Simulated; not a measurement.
Input (wB97M-V/def2-TZVPD):

Input for the program:
```yaml
crystal:
  periodic: [false, false, false]
  atoms:
    - {symbol: Li, position_ang: [-1.19907234, -0.85376946, 0.01581383]}
    - {symbol: Li, position_ang: [1.58418965, -0.95596872, -0.00583821]}
    - {symbol: Li, position_ang: [-0.38511731, 1.80973817, -0.00997563]}
basis:
  gaussian:
    orbitals: def2-TZVPD
hamiltonian:
  xc: {name: wB97M-V}
total_charge: -1
magnetization: {spin_polarized: true, initial_magnetization: 2}
```

End of the output:

```
integrals: 0.04 GiB planned
495 factors; their error is unknown
integrals: 0.07 GiB planned
255 factors; integrals over basis functions are off by at most 3.7e-5 eV
mean field: 0.30 GiB planned
mean field evaluation 1: about -611.6371 eV, gradient 1.8e0 eV
mean field evaluation 2: about -611.7402 eV, gradient 6.4e-1 eV
mean field evaluation 4: about -611.7598 eV, gradient 2.6e-1 eV
mean field evaluation 8: about -611.7676 eV, gradient 1.5e-2 eV
mean field evaluation 16: about -611.7676 eV, gradient 3.7e-4 eV
mean field evaluation 32: about -611.6741 eV, gradient 1.2e0 eV
mean field -611.76764576 eV, -22.4820463107 hartree, gradient 2.5e-5 eV, S^2 2.010669; 4 other end points of the search recorded, 0 dependent functions left out
reference -611.76766527 eV, -22.4820470275 hartree; 6, 4 occupied and 45, 47 virtual orbitals, 495 factors
Total energy: -611.76766527 eV, -22.4820470275 hartree
```

This state (charge -1, triplet) is run at the relaxed geometry of the species with charge 0 and multiplicity 2.
